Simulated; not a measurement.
# Is RhAu in the L11 ordering a stable metal?, part 2 of 3

Question: is the lattice of RhAu in the L11 ordering stable, and if so, what are its coupling constant and resistivity?

DFT LDA, scalar-relativistic, plane waves, PAW.

So far. Step 2 (Relaxing cell and atoms): The largest force is now zero by symmetry and the largest stress component 0.0074 GPa. The relaxed cell has a = 2.771, c = 13.414 Å (conventional setting).

The structure was built from a prototype and need not be the compound's stable phase.

## (3) Tight relaxation

No force is left; the cell is relaxed once more with another smearing and tight thresholds.

File input.yaml:

```yaml
crystal:
  lattice:
    - [3.8877602471, 1.9282679491, 1.9282679491]
    - [1.9282679491, 3.8877602471, 1.9282679491]
    - [1.9282679491, 1.9282679491, 3.8877602471]
  atoms:
    - { symbol: Au, position: [0.0, 0.0, 0.0] }
    - { symbol: Rh, position: [0.5, 0.5, 0.5] }
kpoints:
  mp_grid: { grid: [12, 12, 12] }
hamiltonian:
  xc: lda
scf:
  occupations: { method: methfessel_paxton, width: 0.2 }
output:
  forces: true
  stress: true
  eigenvalues: true
  write_density: true
  write_potential: true
  elf: true
  volumetric_format: npy
relax:
  adjacent_minimum: "off"
  f_tol: 0.001
  max_steps: 60
  cell: { stress_tol: 0.01 }
```

Launch:

```bash
$ dft run input.yaml --threads 4 --pin off --max-ram 8192MiB --backend cpu --events-out ev --progress --plain --runs-dir out
```

Numbers of over 12 decimals in the logs are rounded to 6 here.

Output:

```text
[the first part of the log is left out]
  E_xc         = -448.134558
  E_vxc        = -554.231767  (∫ρ·V_xc dr)
  E_paw        = -12887.359856  (= ΣΔE_a)
  E_vpaw       = -641.209975  (= ΣTr[D̂ρ^β])
  E_aug_tail   = 0.002051  (compensation charges beyond the density's cutoff)
  E_ewald      = -5486.849503
  E_core_change = 1.145200  (= ΣΔE_core)
  E_smearing   = -0.005313  (= −TS)
  E_closure    = 0.000000  (closes the sum)
  Σ components = -19143.183971   (vs F -19143.183971, Δ=0.00e0)
[...]
--- Stress (GPa, compression-positive) ---
        0.002064      -0.001907      -0.001907
       -0.001907       0.002064      -0.001907
       -0.001907      -0.001907       0.002064
  P = ⅓ Tr σ = 0.0021 GPa (0.021 kbar)
--- Band table (eV; the first three rows and the last of 189) ---
[...]
--- Relaxed structure (3 steps of the walk, 3 accepted, 1 SCFs on fresh bases) ---
[...]
cell:  # Å, volume = 29.7312 Å³
    - [3.887410, 1.927911, 1.927911]
    - [1.927911, 3.887410, 1.927911]
    - [1.927911, 1.927911, 3.887410]
  atoms:
    - { symbol: Au, position: [0, 0, 0] }
    - { symbol: Rh, position: [0.5, 0.5, 0.500000] }
```

It took 6.6 s on 4 threads of Arm Neoverse V2, shared host; peak memory 0.41 GiB; 24 s of CPU time.

Little changed from the start: no atom moved by 0.005 Å and no cell edge by 0.1 %.

This step gave:

| Item | Value |
| --- | --- |
| pressure | 0.002064 GPa |

Valence density in the ac plane of the conventional cell at fractional y = 0.333, with atoms of Au and Rh within 0.2 Å of it. It is the smooth field of the valence electrons, not physical close to the nuclei.

Ten steps, logarithmic in the rise over the least value, from '_' (0 e/Å³) to '@' (12 e/Å³), each cell a mean:
```
==++++++==--::..........::--
::::::::::::................
::........::==++******++==--
--::..::--++##%%@@@@@@@@%%**
--::....::==**%%@@@@@@%%##++
..........::--====++++==--::
::------::::::............::
==++++++++==--::........::--
====++++==--::....__....::--
::::::::::....____________..
::::----::::..__________....
==++++++==--::..........::--
--========--::..........::::
..::::::......::::::::::....
::......::--==++**##****++--
==::::::--++##%%@@@@@@@@%%**
--::..::--++**%%@@@@@@%%##**
::........::--==++++++====::
::::::::::::................
==++++++==--::..........::--
--========--::....____..::::
..::::::::....____________..
::------::::..__________..::
==++++++++==--::........::--
```
Columns run along a (2.8 Å), rows up along c (13.4 Å), edges of the conventional cell, whose origin can differ from the input's. Atoms in or near the plane, at fractional coordinates: Au at (0.67, 0.33), Rh at (0.67, 0.83).

ELF in the ac plane of the conventional cell at fractional y = 0.333, with atoms of Au and Rh within 0.2 Å of it. It is the smooth field of the valence electrons, not physical close to the nuclei.

Ten even steps from '_' (0.15) to '@' (0.76), each cell a mean:
```
----====--::..............::
............................
............::====++++==--::
::........--**@@@@@@@@@@##++
::........--++%%%%@@@@%%**==
..............::::----::::..
::::::::::..................
--======----::............::
----------::....________..::
....::........____________..
............______________..
::--==----::................
::------::..................
..................::........
..........::--====++++==--::
--......::==++##%%%%%%##**++
::......::--++**##%%##**++==
....__......::----------::::
............................
::--====--::................
::::----::..................
............________________
::::::::::....__________....
--======----::..______....::
```
Columns run along a (2.8 Å), rows up along c (13.4 Å), edges of the conventional cell, whose origin can differ from the input's. Atoms in or near the plane, at fractional coordinates: Au at (0.67, 0.33), Rh at (0.67, 0.83).

Electrostatic potential energy in the ac plane of the conventional cell at fractional y = 0.333, with atoms of Au and Rh within 0.2 Å of it. With pseudopotentials it is smooth inside the atoms' cores, unlike the true potential.

Values in eV, 24 rows by 14 columns, each cell a mean:
```
  9   3   0   1   7  13  18  21  23  23  23  22  20  16
 21  20  20  20  20  21  22  22  21  21  21  21  22  21
 20  23  23  23  21  17  10  -3 -12 -15 -14  -7   4  14
 11  19  22  21  15  -1 -26 -37 -37 -37 -37 -37 -33 -14
 14  20  22  22  17   4 -16 -32 -36 -37 -37 -34 -25  -6
 22  23  23  23  22  20  16   9   4   1   2   7  13  18
 18  16  15  16  18  20  21  22  23  23  23  22  22  21
  5  -2  -5  -4   2  10  17  21  22  23  23  22  19  14
  9   3   0   1   6  13  18  22  23  24  23  22  20  16
 21  19  19  19  20  22  23  24  25  25  25  24  24  22
 19  17  16  17  19  21  22  24  25  25  25  24  23  22
  7   0  -4  -3   4  12  18  22  23  24  24  22  20  16
 11   5   2   3   9  15  19  22  23  24  24  23  21  17
 21  21  20  20  21  22  22  22  21  21  21  21  22  22
 20  22  23  23  21  16   8  -3  -9 -12 -11  -5   3  12
  9  18  21  20  13  -2 -19 -28 -29 -29 -29 -29 -25 -12
 12  19  21  21  15   3 -13 -25 -28 -28 -28 -26 -20  -6
 21  23  23  23  22  19  15   8   4   1   2   6  12  17
 19  18  17  17  19  20  22  23  23  23  23  23  22  21
  7   0  -4  -2   4  12  18  22  23  24  24  22  20  16
 11   5   1   3   8  15  19  22  24  24  24  23  21  18
 21  20  19  20  21  22  23  24  25  25  25  25  24  23
 18  16  15  15  17  20  22  24  24  25  25  24  23  21
  5  -2  -5  -4   2  10  17  21  23  23  23  22  19  14
```
Columns run along a (2.8 Å; values clipped at the 3rd and 97th percentile), rows up along c (13.4 Å), edges of the conventional cell, whose origin can differ from the input's. Atoms in or near the plane, at fractional coordinates: Au at (0.67, 0.33), Rh at (0.67, 0.83).

The largest force is now zero by symmetry and the largest stress component 0.0021 GPa, small enough for phonons.

## (4) Phonons: q 2×2×2, k 6×6×6

Before any scattering is computed, the phonons show whether the structure is a minimum.

File input.yaml:

```yaml
crystal:
  lattice:
    - [3.8874099865, 1.9279109527, 1.9279109527]
    - [1.9279109527, 3.8874099865, 1.9279109527]
    - [1.9279109527, 1.9279109527, 3.8874099865]
  atoms:
    - { symbol: Au, position: [0.0, 0.0, 0.0] }
    - { symbol: Rh, position: [0.5, 0.5, 0.5] }
kpoints:
  mp_grid: { grid: [6, 6, 6] }
hamiltonian:
  xc: lda
scf:
  occupations: { method: methfessel_paxton, width: 0.2 }
output:
  eigenvalues: true
phonons:
  method: dfpt
  qmesh: [2, 2, 2]
  temperatures: { t_max: 1000, t_step: 50 }
  qpath:
    path:
      - [[0.0, 0.0, 0.0], [0.5, 0.5, 0.5], [0.81198695, 0.18801305, 0.5]]
      - [[0.5, -0.18801305, 0.18801305], [0.5, 0.0, 0.0], [0.0, 0.0, 0.0], [0.34400653, -0.34400653, 0.0]]
      - [[0.65599347, 0.0, 0.34400653], [0.5, 0.0, 0.5], [0.0, 0.0, 0.0]]
    npoints: 10
```

Output:

```text
[...]
Crystal: 2 atoms, lattice volume = 29.731 Å³
Basis set: ecut = 420 eV, 561 PW (Γ), exchange–correlation on 64×64×64 points (8 copies of the dense FFT grid, shifted against one another)
Bands: 22, of which v1, the nominal top of the filled ones, is band 18 counted from 1 (17 counted from 0)
Symmetry: 12 space group operations
k-points: 32 of 216
[...]
SCF iter   1: F=—  HF=-19143.163486 eV  |F-HF|=—  |Δ(HF+E_count)|=         —  Δρ=1.32e-2  dr2=3.67e-2  ethr=1.77e-3  ⟨swp⟩=4.3  Hψ=2606  notcnv=0
[...]
SCF iter  10: F=-19143.155875 eV  HF=-19143.155875 eV  |F-HF|=7.28e-12  |Δ(HF+E_count)|=  7.28e-12  S|Δr|=    0.00e0  Δρ=1.13e-7  dr2=2.91e-12  ethr=1.00e-12  ⟨swp⟩=5.0  Hψ=2871  notcnv=0
SCF 1 converged in 10 iterations: F = -19143.155875 eV  dr2 = 2.91e-12
[...]
SCF iter   1: F=—  HF=-19143.155874 eV  |F-HF|=—  |Δ(HF+E_count)|=         —  Δρ=4.43e-7  dr2=1.57e-11  ethr=1.07e-8  ⟨swp⟩=3.3  Hψ=4806  notcnv=0
eigensolver tolerance schedule: the retry pair's looser diagonalisation over-reported the residual by 244852.57 of it (diagonalisation noise at 5.37 of the residual, at the tolerance the schedule requests for it); recorded, not acted on — ethr = c·dr2/N_el stays at c = 1.0e-1
[...]
SCF iter   2: F=—  HF=-19143.155875 eV  |F-HF|=—  |Δ(HF+E_count)|=   1.50e-6  S|Δr|=    0.00e0  Δρ=2.62e-7  dr2=4.72e-12  ethr=1.00e-12  ⟨swp⟩=3.7  Hψ=3231  notcnv=0
SCF iter   3: F=-19143.155875 eV  HF=-19143.155875 eV  |F-HF|=7.28e-12  |Δ(HF+E_count)|=  7.28e-12  S|Δr|=    0.00e0  Δρ=1.55e-7  dr2=1.73e-12  ethr=1.00e-12  ⟨swp⟩=1.0  Hψ=1536  notcnv=0
SCF 2 converged in 3 iterations: F = -19143.155875 eV  dr2 = 1.73e-12
phonons: the bands overlap, so this run is a metal and interpolates without the dipole-dipole term. If the crystal is really an insulator or semiconductor, its LO-TO splitting is missing
NSCF: frozen V_eff on 32 k-points
WARN: eigensolver did not converge (k=4): 1 band(s) unlocked after 20 sweeps at ethr=1.01e-12 eV (storage-precision floor; scheduled 1.00e-12 eV) (lowest unlocked band 21, counted from 0; max residual 3.29e-6 eV among the unlocked bands, 3.29e-6 eV over every band; other slots of this pass that fall short are told together in one closing line; warning suppressed until the next SCF loop or pass starts)
WARN: eigensolver did not converge in 2 slots of this pass, the one above among them; of largest residual over every band (k=28): 1 band(s) unlocked (lowest unlocked band 21, counted from 0; max residual 1.91e-4 eV among the unlocked bands, 1.91e-4 eV over every band); of lowest unlocked band (k=4): band 21
[...]
DFPT response loops at q = (0, 0, 0) (fractional): preconditioner auto → Kerker (q_TF=auto, 2.817 Å⁻¹) (partly filled bands, converged f_vac=0.000); β = 1.00, the filter's whole step (`scf.mixing.beta` (0.50) is not read by the response loops under this deck's `scf.mixing.preconditioner`; to damp them name `kerker` or `kerker_dos`, under which they read `scf.mixing.beta`, and type it under 1.00, their step now; both keys bind the ground state too); Broyden in place of MSR1
[...]
SCF converged after 10 iterations
Stability not checked: this state was not tested for a lower state beside it, because cold or Methfessel-Paxton smearing, or corrected tetrahedra, fill the levels in a way that the test cannot read (fill_not_monotonic; see scf.lower_state_search)
Free energy (F): -19143.155875 eV
[...]
Internal energy: -19143.140460 eV  (E = F + TS)
E sigma→0 (E₀):  -19143.152021 eV
Entropy (-TS):   -0.015416 eV (-7.708 meV/atom)
Fermi energy:    21.750058 eV
[...]
--- Band table (eV; the first three rows and the last of 32) ---
  k-point 0: bands = [... 14 lower, 18.4505, 20.2031, 20.2031, 21.7551, 21.9373, 21.9373, 28.3058, 36.4255]
  k-point 1: bands = [... 14 lower, 18.7413, 19.5305, 20.0611, 20.6306, 21.6624, 24.8836, 28.5064, 36.4826]
  k-point 2: bands = [... 14 lower, 18.8699, 19.1370, 21.0232, 21.0775, 21.8352, 26.8367, 30.2691, 31.5143]
  k-point 31: bands = [... 14 lower, 18.8173, 18.8173, 19.5870, 19.5870, 21.2663, 21.2663, 35.5987, 35.6278]
--- Phonons (Γ-DFPT): 2 representative perturbations + reference (Σ response iterations 7) ---
  ASR residual: 3.618e-5 → 0.000e0 eV/Å²; symmetrization residual: 3.857e-6 eV/Å²
  ASR residual per site (eV/Å²): 3.62e-5 2.03e-5
  Γ frequencies (cm⁻¹): 0.00 0.00 0.00 119.76 119.76 228.87
--- Phonons (arbitrary-q DFPT): 4 irreducible q on the 2×2×2 mesh ---
  q = [0.0000, 0.0000, 0.0000] (star 1, of the zone-centre solve; hermiticity 1.15e-6, symmetrization 1.26e-12): -0.00 0.00 0.00 119.76 119.76 228.87
  q = [0.0000, 0.0000, -0.5000] (star 3, 4 solved perturbations in 360 linear systems a pass and spin channel, the states on 112 of 216 k-point pairs; hermiticity 5.75e-7, symmetrization 2.73e-7): 88.59 106.98 118.66 130.45 160.20 190.27
[...]
q = [-0.5000, -0.5000, -0.5000] (star 1, 2 solved perturbations on 68 of 216 k-point pairs; hermiticity 1.36e-6, symmetrization 6.81e-7): 70.02 70.02 70.95 70.95 138.55 169.76
  sum rule: each row above includes the acoustic sum rule's correction from the zone centre's row sums; it moved no ω² by more than (0.39 cm⁻¹)²
  mesh force constants: q→R imaginary residual 2.00e-17; ASR residual 3.618e-5 → 0.000e0 eV/Å²; symmetrization residual 5.329e-15 eV/Å²
  interpolated dispersion: 73 rows × 6 modes
  density of states and harmonic sums: on the 26×26×26 q-mesh, interpolated from the force constants of a 2×2×2 supercell (no non-analytic term)
  largest difference from the sums on the solved wave vectors: F 8.84e-2 eV, S 1.13e-4 and C_V 2.55e-5 eV/K
  zero-point energy: 0.044626 eV/cell   skipped modes (ω ≤ 0): 744, of them read as no rigid motion or as one in doubt: 741 (4.607e-1 modes/cell left out, lowest -87.69 cm⁻¹)   left out of the sums: 7.68e-2 of the cell's modes: C_V's classical limit lies that fraction below 3 k_B per atom; for a crystal, a wire or a layer, F and S can be off by more, and a phonons.interpolated_qmesh denser along its periods is the remedy for the sampling
```

The job ended after 28 s (4 threads; peak memory 0.58 GiB; 1.8 min of CPU time).

Reading the cycles: dr2 is the Hartree energy of the density residual (eV), the measure of convergence; HF is the Harris–Foulkes estimate of the energy, which meets the free energy F at convergence.

This step gave:

* share of imaginary modes in the plain interpolation between solved wavevectors: 0.077
* highest frequency, solved or plainly interpolated: 228.9 cm⁻¹

Solved on the 2×2×2 mesh alone; all other wavevectors are interpolated. The phonon branches at the labelled points (cm⁻¹):

```
     point  branch 1  branch 2  branch 3  branch 4  branch 5  branch 6
         Γ         0         0         0       120       120       229
   halfway        33        33        80       105       105       209
         T        70        70        71        71       138       170
   halfway       -46        98       102       129       153       195
        H2       -23       110       142       147       165       202
jump to H0       -23       110       142       147       165       202
   halfway        83        92       129       146       174       182
         L        89       107       119       130       160       190
   halfway        59        74        89       126       149       204
         Γ         0         0         0       120       120       229
   halfway        34        96        98       136       155       200
        S0        10       112       131       159       163       199
jump to S2        10       112       131       159       163       199
   halfway       -72       100       134       149       168       218
         F       -88        84       135       148       172       226
   halfway       -38        59       113       134       143       210
         Γ         0         0         0       120       120       229
```

The phonon branches as a text plot (rows in cm⁻¹; labels by their first letter):

```
    222 |**                         *******         ******    ***
    209 |  *        ***           **       *      **      ****
    196 |   *     **   **    *   *          **   *
    183 |       **       **** ***             ***
    170 |    ***       *** *  ***            ***** ********
    156 |        ******     **   *          *    ***       *
    143 |     ***   *********     **       * ****   *********
    130 |    *    ** *   *** ********    **** ************* ***
    117 |**      * *****    ***     ******   *   **        ** ***
    104 |  **   * **    **  *****           *****  **        *
     90 |   *  ***        *********        **        ***      *
     77 |  * ****         *     * **      **            ***
     64 |    **          *       ****     *                **  *
     51 | * *  *                   ***   *    ***            *
     38 |  *                        **   *  **   *            *
     24 | *     *       *            ** *  *                   **
     11 |*                            * ***                    **
     -2 |                              *                      *
    -15 |                                                    *
    -28 |        *     *                          *
    -42 |         *   *                                     *
    -55 |          ***                             *       *
    -68 |                                           *     *
    -81 |                                            *****
         Γ   T        H|H    L         Γ         S|S   F        Γ
```

Lowest modes at the softest wavevector of the mesh. Modes at q = (0.500, 0.500, 0.000), with each element's share of the kinetic energy (negative means imaginary):

```
mode  frequency (cm⁻¹)  Au %  Rh %
   1             -87.7    37    63
   2              83.9    71    29
   3             134.6    46    54
   4             147.6    29    71
   5             172.2    65    35
   6             225.5    51    49
```

Displacements in mode 1 (-87.7 cm⁻¹), the largest set to 1, in the home cell:
```
Au1  0.36  0.36  0.33
Rh2  0.31  0.31 -1.00
```

Displacements in mode 6 (225.5 cm⁻¹), the largest set to 1, in the home cell:
```
Au1 -0.31 -0.31  1.00
Rh2  0.89  0.89  0.77
```

Among the solved wavevectors the lowest mode, translations apart, is -87.7 cm⁻¹, imaginary.

(Part 2 of 3 ends here.)

[Logs are printed without paths, hosts, clocks, repeated set-up lines and the standing remarks that a program may print on its own settings, such as how far it seeks lower states.]

[Hosts, paths, dates, database ids (printed as entryN), source tags and the programs' standing remarks are cut or masked in the printed files.]
